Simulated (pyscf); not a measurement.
H₃Si–Br + HS–GeH₃ → H₃Si–S–GeH₃ + hydrogen bromide (HBr), a four-centre exchange (singlet surface; Br–Si, H–S broken, S–Si, Br–H formed). Structures and frequencies: ωB97X-D3(BJ)/def2-SVP in PySCF. Energies in eV from the separated reactants.

Small-basis levels: PySCF, no dispersion term, spherical d functions. AM1 to PM7: differences of heats of formation from MOPAC, which are fitted to 298 K values and so differ in kind from electronic energies by zero-point and thermal terms. Cost: rough CPU time at the saddle relative to B3LYP/6-31G*+LANL2DZ, from one job on a shared machine.

```
level                    barrier  reaction energy        cost
-----------------------  -------  ---------------  ----------
MP2/6-31G*+LANL2DZ          1.64            +0.42         0.2
BP86/6-31G*+LANL2DZ         1.18            +0.49           2
PBE/6-31G*+LANL2DZ          1.08            +0.48           2
B3LYP/STO-3G                1.82            +0.48           1
B3LYP/3-21G                 1.32            +0.31           1
M06-2X/6-31G*+LANL2DZ       1.15            +0.54           2
B3LYP/6-311+G**+LANL2DZ     1.35            +0.26           2
PBE/def2-SVP                1.10            +0.28           3
B3LYP/def2-SVP              1.44            +0.35           2
PM3                         0.66            +0.92           –
PM6                         6.75            +6.39           –
PM7                         1.15            +0.14           –
ωB97M-D3(BJ)/def2-TZVP      1.19            +0.30           –
```

Against the last row the barrier runs from -0.53 (PM3) to +5.57 eV (PM6). At PM3 this geometry lies under one side, so the entry may be no barrier of that level: it is a single point on another level's saddle. ωB97M-D3(BJ)/def2-TZVP has limits of its own. On the reactant side the descent ends in a complex (not fully relaxed), 0.20 eV under the separated species and 1.23 eV under the saddle at ωB97X-D3(BJ)/def2-TZVP. On the product side the descent ends in a complex, 0.21 eV under the separated species and 0.96 eV under the saddle at ωB97X-D3(BJ)/def2-TZVP. At ωB97X-D3(BJ)/def2-TZVP the barrier from the zero used here is 1.03 eV. This is the saddle that the search found; another between the same sides may lie lower. In the def2 sets elements up to Kr have no core potential.
